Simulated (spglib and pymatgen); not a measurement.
**Sm(BOs)2 in Fddd**

Space group Fddd, origin choice 1 (No. 70); a = 6.642 Å, b = 9.038 Å, c = 9.934 Å, α = β = γ = 90.00°

```tsv
atom	site	symmetry	x	y	z
Sm	8a	222	0.0000	0.0000	0.0000
B	16f	.2.	0.0000	0.3127	0.0000
Os	16g	..2	0.0000	0.0000	0.3624
```

Q: How many optical modes are there at Γ, of which symmetry, and which show in IR and Raman spectra?

A: Point group mmm, 10 atoms in the primitive cell, 30 modes. Γ = 2Ag + 4B1g + 4B2g + 5B3g + 2Au + 4B1u + 4B2u + 5B3u. Acoustic: B1u + B2u + B3u. IR active: 3B1u + 3B2u + 4B3u. Raman active: 2Ag + 4B1g + 4B2g + 5B3g. Silent: 2Au. (Labels as in phonopy's character tables, standard setting.)

Q: Can this crystal be polar, piezoelectric or chiral, and how many independent tensor components has it?

A: 
| Quantity | Result |
|---|---|
| Point group | mmm |
| Centre of inversion | yes |
| Chiral (Sohncke) group | no |
| Spontaneous polarisation | forbidden |
| Dielectric tensor | 3 independent; non-zero ε11, ε22, ε33 |
| Piezoelectric tensor | all zero |
| Elastic tensor | 9 independent; non-zero C11, C12, C13, C22, C23, C33, C44, C55, C66 |

(Cartesian frame: a along x, b in the xy plane; Voigt indices.)

Structure: Materials Project mp-978678, relaxed with DFT. By spglib and pymatgen, symprec 0.01 Å.
